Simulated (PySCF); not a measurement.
Gas-phase reaction: 3 InF3 + N2 → 3 InF + 2 NF3

Energies from PySCF, thermal terms from the rigid-rotor harmonic-oscillator model, ideal gas at 1 bar. † marks an energy on the PBE0/def2-TZVP geometry and frequencies. MP2 freezes the core. All species are closed-shell singlets. In: scalar-relativistic def2 core potential, no spin-orbit coupling. MP2 isn't extrapolated to the basis-set limit.

LDA/def2-TZVP† gives ΔH°(298 K) = 1010 kJ.

Question: What do MP2/def2-SVP†, PBE/def2-TZVP†, PBE0/def2-SVP† give?

Answer: MP2/def2-SVP†: 1468 kJ; PBE/def2-TZVP†: 1073 kJ; PBE0/def2-SVP†: 1084 kJ. For scale, ΔH°(298 K) is 1010 kJ at this level, 1235 kJ at ωB97M-V/def2-TZVP†, and runs from 431 to 1468 kJ over the 18 levels computed.
